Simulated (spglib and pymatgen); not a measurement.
Here is the system:

```xyz
18
Lattice="6.5004 0.0000 0.0000 0.0000 5.7802 0.0000 -2.8532 0.0000 6.4927" Properties=species:S:1:pos:R:3 pbc="T T T"
Rb     3.7461     4.3352     5.1403
Rb    -0.0990     1.4451     1.3524
Lu     3.4415     4.3352     1.1573
Lu     0.2057     1.4451     5.3355
Be     0.2051     4.3352     3.0163
Be     3.4420     1.4451     3.4765
F     -0.1436     3.0666     3.8878
F      3.7907     2.7136     2.6049
F      3.7907     0.1765     2.6049
F     -0.1436     5.6037     3.8878
F      1.6845     4.3352     2.5886
F      1.9626     1.4451     3.9041
F      2.0500     2.8932     0.2109
F      1.5972     2.8870     6.2818
F      1.5972     0.0031     6.2818
F      2.0500     5.7771     0.2109
F     -0.7300     4.3352     1.7316
F      4.3771     1.4451     4.7611
```

Problem. Determine the space group and list the independent atoms.

Solution. Monoclinic, point group 2/m, Pearson symbol mP18; the primitive cell holds 18 atoms. Sites, in one of the equivalent choices of origin:

Space group P2₁/m (No. 11); a = 6.5004 Å, b = 5.7802 Å, c = 7.0920 Å, α = γ = 90.00°, β = 113.72°

```json
[
 {"atom": "Rb", "site": "2e", "symmetry": "m", "x": "0.0762", "y": "0.2500", "z": "0.2083"},
 {"atom": "Lu", "site": "2e", "symmetry": "m", "x": "0.3923", "y": "0.2500", "z": "0.8218"},
 {"atom": "Be", "site": "2e", "symmetry": "m", "x": "0.2355", "y": "0.7500", "z": "0.4646"},
 {"atom": "F", "site": "4f", "symmetry": "1", "x": "0.7592", "y": "0.0305", "z": "0.4012"},
 {"atom": "F", "site": "2e", "symmetry": "m", "x": "0.5659", "y": "0.2500", "z": "0.6013"},
 {"atom": "F", "site": "4f", "symmetry": "1", "x": "0.3296", "y": "0.5005", "z": "0.0325"},
 {"atom": "F", "site": "2e", "symmetry": "m", "x": "0.0048", "y": "0.7500", "z": "0.2667"}
]
```

The structure is the DFT-relaxed one (GGA, GGA+U or r2SCAN) of Materials Project entry mp-1209222. By spglib and pymatgen, symprec 0.01 Å.
